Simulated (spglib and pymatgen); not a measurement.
Simulated powder pattern, Co Kα, λ = 1.79026 Å (kinematic, ideal powder, no thermal factors, no anomalous dispersion; the 14 strongest lines at most, above 1 %, up to 2θ = 90°):

```
2θ (°)  I/Imax (%)
------  ----------
26.09          4.0
30.70          3.2
32.10          5.7
37.24           18
40.72          9.0
46.03           42
49.00          100
53.68           34
57.22          8.4
69.50          6.8
75.62           12
81.58          7.9
85.26           36
87.45          9.7
```

To which candidate does the pattern belong?
A) NbReSi, Ima2 (No. 46), a = 6.9883 Å, b = 11.5836 Å, c = 6.7102 Å, α = β = γ = 90.00°
B) Nd3(SiNi3)2, Im-3m (No. 229), a = b = c = 8.9245 Å, α = β = γ = 90.00°
C) Eu3(SiNi3)2, Im-3m (No. 229), a = b = c = 8.8903 Å, α = β = γ = 90.00°
D) Nb3SiNi2, Fd-3m, origin choice 1 (No. 227), a = b = c = 11.2154 Å, α = β = γ = 90.00°

D, Nb3SiNi2, Fd-3m, origin choice 1 (No. 227), a = b = c = 11.2154 Å, α = β = γ = 90.00°

Other candidates: Eu3(SiNi3)2, DFT-relaxed, Materials Project mp-1191000; Nd3(SiNi3)2, DFT-relaxed, Materials Project mp-1190765; NbReSi, DFT-relaxed, Materials Project mp-1189470.

Coordinates from mp-540747 of the Materials Project (computed, not measured). Analysis: spglib and pymatgen, 0.01 Å.
